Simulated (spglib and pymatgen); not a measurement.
Simulated powder pattern, Cu Kα1, λ = 1.54056 Å (kinematic, ideal powder, no thermal factors, no anomalous dispersion; the 14 strongest lines at most, above 1 %, up to 2θ = 90°):

```tsv
2θ (°)	I/Imax (%)
9.42	19
27.94	14
30.87	31
31.08	100
34.64	34
39.05	35
39.60	34
43.82	18
47.98	15
50.58	15
53.61	19
56.83	23
63.51	13
65.81	11
```

Task: To which candidate does the pattern belong?
A) La3SnC, Pm-3m (No. 221), a = b = c = 5.2203 Å, α = β = γ = 90.00°
B) SmSnRh, P-62m (No. 189), a = b = 7.5011 Å, c = 4.0183 Å, α = β = 90.00°, γ = 120.00°
C) LaSn2Rh, Cmcm (No. 63), a = 4.5481 Å, b = 18.7578 Å, c = 4.6099 Å, α = β = γ = 90.00°
D) YSnRh, P-62m (No. 189), a = b = 7.5877 Å, c = 3.7867 Å, α = β = 90.00°, γ = 120.00°

Result: C, LaSn2Rh, Cmcm (No. 63), a = 4.5481 Å, b = 18.7578 Å, c = 4.6099 Å, α = β = γ = 90.00°

Other candidates: SmSnRh, DFT-relaxed, Materials Project mp-1080129; YSnRh, DFT-relaxed, Materials Project mp-1078827; La3SnC, DFT-relaxed, Materials Project mp-1206443.

The structure is the DFT-relaxed one (GGA, GGA+U or r2SCAN) of Materials Project entry mp-1086668. (spglib and pymatgen; tolerance 0.01 Å.)
